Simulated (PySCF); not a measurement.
Gas-phase reaction: B(CH3)3 ⇌ BH2 + 3 H + C3H4 (cyclic)

Method: PySCF energies plus ideal-gas RRHO corrections (1 bar). S°(298 K) at PBE0/def2-TZVP differs from the NASA 1993 table for BH2 (+14 J/mol/K); whether the harmonic model or the table's entry is off was not settled. † marks an energy on the PBE0/def2-TZVP geometry and frequencies; other levels use their own. CCSD(T) freezes the core. 6-31G* has spherical d functions here. Open shells (unrestricted): BH2 (multiplicity 2), H (multiplicity 2); the rest are closed-shell singlets. B3LYP is the form with VWN-RPA correlation. Methyl groups turn as free rotors in B(CH3)3. CCSD(T) isn't extrapolated to the basis-set limit. The harmonic model lacks anharmonicity and excited electronic states, which grow with temperature; levels with a mode under 35 cm⁻¹ are left out.

ΔH° and ΔS° at 298 K: B3LYP/6-31G* 1367 kJ, 464 J/K; CCSD(T)/def2-SVP† 1329 kJ, 463 J/K; M06-2X/def2-TZVP† 1348 kJ, 463 J/K.

Question: With the heat capacities included, give log10 K (1 bar) at 1000, 1600, 1800, 2000, 2500 K from B3LYP/6-31G*, CCSD(T)/def2-SVP†, M06-2X/def2-TZVP†.

Answer: 
```csv
T (K),B3LYP/6-31G*,CCSD(T)/def2-SVP†,M06-2X/def2-TZVP†
1000,-46.0,-44.1,-45.1
1600,-18.7,-17.5,-18.2
1800,-13.6,-12.6,-13.2
2000,-9.6,-8.7,-9.2
2500,-2.3,-1.6,-2.0
```
